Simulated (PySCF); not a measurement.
Gas-phase reaction: InCl2 + InH = 2 InCl + H

Method: PySCF energies plus ideal-gas RRHO corrections (1 bar). † marks an energy on the PBE0/def2-TZVP geometry and frequencies; other levels use their own. MP2 and CCSD(T) freeze the core. Open shells (unrestricted): InCl2 (multiplicity 2), H (multiplicity 2); the rest are closed-shell singlets. In: scalar-relativistic def2 core potential, no spin-orbit coupling. InCl2, InH: computed as isolated molecules; such fragments, hydroxides, amides, oligomers or adducts are transient or little studied in the gas. MP2 isn't extrapolated to the basis-set limit. CCSD(T) isn't extrapolated to the basis-set limit.

```csv
level,"ΔH°(298 K), kJ"
BLYP/def2-TZVP†,?
CCSD(T)/def2-SVP†,?
M06-2X/def2-TZVP†,3
MP2/def2-TZVPP†,-33
PBE0/def2-SVP†,-7
PBE0/def2-TZVP,-6
r2SCAN/def2-TZVP†,3
ωB97M-V/def2-TZVP†,?
ωB97X-V/def2-TZVP†,?
```

Q: Fill in the missing entries.

A: 
- BLYP/def2-TZVP†, ΔH°(298 K), kJ: -19
- CCSD(T)/def2-SVP†, ΔH°(298 K), kJ: 4
- ωB97M-V/def2-TZVP†, ΔH°(298 K), kJ: 1
- ωB97X-V/def2-TZVP†, ΔH°(298 K), kJ: 1
